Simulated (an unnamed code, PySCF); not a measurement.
Species: isopropyl alcohol, C₃H₈O, charge 0, multiplicity 1. 
Coordinates optimised at B3LYP-D3(BJ)/def2-TZVP (unnamed code):
```
C
H 1 1.0990
O 1 1.4321 2 109.08
H 3 0.9632 1 108.59 2 64.90
C 1 1.5170 2 108.77 3 -115.69
H 5 1.0902 1 110.41 2 60.35
H 5 1.0911 6 108.64 1 121.46
H 5 1.0918 6 108.33 7 117.84
C 1 1.5228 2 108.86 3 121.37
H 9 1.0919 1 110.24 2 180.00
H 9 1.0921 10 108.60 1 121.71
H 9 1.0933 10 108.30 11 116.63
```
Charge 0, spin multiplicity 1.

Quantity: vertical ionisation energy (to the doublet state of charge +1; each state is the SCF solution reached for its spin), in eV. Valence correlation only, unless marked. Open shells are spin-unrestricted. No spin-orbit coupling. No relativistic terms. 

| level | program | vertical ionisation energy (eV) |
|---|---|---|
| HF/aug-cc-pVDZ | unnamed code | 9.28 |
| SVWN5/def2-TZVPD | unnamed code | 10.07 |
| B3LYP/def2-TZVPD | unnamed code | 10.26 |
| B2PLYP/def2-TZVPD | unnamed code | 10.42 |
| MP2/aug-cc-pVDZ | unnamed code | 10.87 |
| CCSD(T)/aug-cc-pVDZ | unnamed code | 10.43 |

For comparison, minus the highest occupied orbital energy (PySCF): 7.82 eV at PBE0/def2-TZVPD, 11.89 eV at HF/def2-TZVPD, 6.93 eV at TPSSh/def2-TZVPD.
